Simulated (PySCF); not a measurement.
Gas-phase reaction: AlCl3 + H2O = AlCl2OH + HCl

Energies from PySCF, thermal terms from the rigid-rotor harmonic-oscillator model, ideal gas at 1 bar. † marks an energy on the PBE0/def2-TZVP geometry and frequencies; other levels use their own. MP2 and CCSD(T) freeze the core. 6-31G* has spherical d functions here. All species are closed-shell singlets. B3LYP is the form with VWN-RPA correlation. AlCl2OH: computed as isolated molecules; such fragments, hydroxides, amides, oligomers or adducts are transient or little studied in the gas. MP2 isn't extrapolated to the basis-set limit; its ΔH°(298 K) is 12.4 kJ in def2-SVP and 12.3 kJ in def2-TZVPP. CCSD(T) isn't extrapolated to the basis-set limit; its ΔH°(298 K) is 12.6 kJ in def2-SVP and 9.9 kJ in def2-TZVPP. The harmonic model lacks anharmonicity and excited electronic states, which grow with temperature; levels with a mode under 35 cm⁻¹ are left out.

```json
[
 {"level": "B3LYP/6-31G*", "ΔE electronic, kJ": "11", "ΔH°(298 K), kJ": "4", "ΔS°(298 K), J/K": "8", "ΔG°(1400 K), kJ": "-13"},
 {"level": "CCSD(T)/def2-TZVPP†", "ΔE electronic, kJ": "17", "ΔH°(298 K), kJ": "10", "ΔS°(298 K), J/K": "8", "ΔG°(1400 K), kJ": "-7"},
 {"level": "HF/6-31G*", "ΔE electronic, kJ": "25", "ΔH°(298 K), kJ": "17", "ΔS°(298 K), J/K": "8", "ΔG°(1400 K), kJ": "-1"},
 {"level": "M06-2X/def2-TZVP†", "ΔE electronic, kJ": "16", "ΔH°(298 K), kJ": "9", "ΔS°(298 K), J/K": "8", "ΔG°(1400 K), kJ": "-8"},
 {"level": "MP2/def2-SVP†", "ΔE electronic, kJ": "20", "ΔH°(298 K), kJ": "12", "ΔS°(298 K), J/K": "8", "ΔG°(1400 K), kJ": "-5"},
 {"level": "PBE/def2-SVP", "ΔE electronic, kJ": "17", "ΔH°(298 K), kJ": "10", "ΔS°(298 K), J/K": "8", "ΔG°(1400 K), kJ": "-8"},
 {"level": "PBE0/def2-QZVP†", "ΔE electronic, kJ": "24", "ΔH°(298 K), kJ": "17", "ΔS°(298 K), J/K": "8", "ΔG°(1400 K), kJ": "-1"},
 {"level": "PBE0/def2-TZVP", "ΔE electronic, kJ": "22", "ΔH°(298 K), kJ": "15", "ΔS°(298 K), J/K": "8", "ΔG°(1400 K), kJ": "-2"},
 {"level": "r2SCAN/def2-TZVP†", "ΔE electronic, kJ": "18", "ΔH°(298 K), kJ": "10", "ΔS°(298 K), J/K": "8", "ΔG°(1400 K), kJ": "-7"}
]
```
ΔH° is lowest at B3LYP/6-31G* and highest at HF/6-31G*. No reference value is set beside these.
